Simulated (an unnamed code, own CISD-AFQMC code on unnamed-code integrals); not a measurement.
Series X–O+ and X–S+, computed as singlets and as triplets. Isolated molecules, 0 K electronic values unless said otherwise. Strings in code marks are SMILES.

Quantity: adiabatic spin-state energy, in kcal/mol. The DFT solution of `[S+]S` and `N[S+]` is unstable or spin-contaminated; the geometry comes from it. HF references are unrestricted for open shells and restricted for singlets. The restricted reference of `[O+]S`, `N[S+]` and `[S+]S` is unstable towards unrestricted orbitals. AFQMC values (own CISD-AFQMC code on the unnamed code integrals) carry a statistical error of up to ±0.35 kcal/mol (one standard error) and the bias of the phaseless constraint.

A: `[O+]S`: multiplicity 3 minus multiplicity 1
B: `[S+]S`: multiplicity 3 minus multiplicity 1
C: `N[S+]`: multiplicity 3 minus multiplicity 1

Q: Rank these by adiabatic spin-state energy (lowest first), as composite: frozen-core CCSD(T) with HF/cc-pV5Z and the correlation energy extrapolated as X^-3 from cc-pVQZ and cc-pV5Z, plus phaseless AFQMC minus CCSD(T) in cc-pVTZ // B3LYP-D3(BJ)/def2-TZVP (unnamed code) gives it.

A: B (9.17 kcal/mol), C (14.7 kcal/mol), A (28.1 kcal/mol)
